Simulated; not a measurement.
Input:

Input for the program:
```yaml
crystal:
  periodic: [false, false, false]
  atoms:
    - {symbol: B, position_ang: [0.01974253, 0.02974738, -1.71195328]}
    - {symbol: Na, position_ang: [-0.01462358, -0.02203431, 1.26806862]}
    - {symbol: H, position_ang: [1.21694813, 0.03048893, -1.78254692]}
    - {symbol: H, position_ang: [-0.57698069, 1.06745601, -1.78521617]}
    - {symbol: H, position_ang: [-0.57782073, -1.00430438, -1.82122535]}
basis:
  gaussian:
    orbitals: def2-TZVP
hamiltonian:
  xc: {name: SVWN5}
total_charge: -1
relax: {f_tol: 0.003, max_steps: 100}
```

**Question.** What final total energy does it print?

**Answer.** -187.77145 Eh (SVWN5/def2-TZVP). The basis has 81 functions.

It need not be the lowest isomer of its formula.
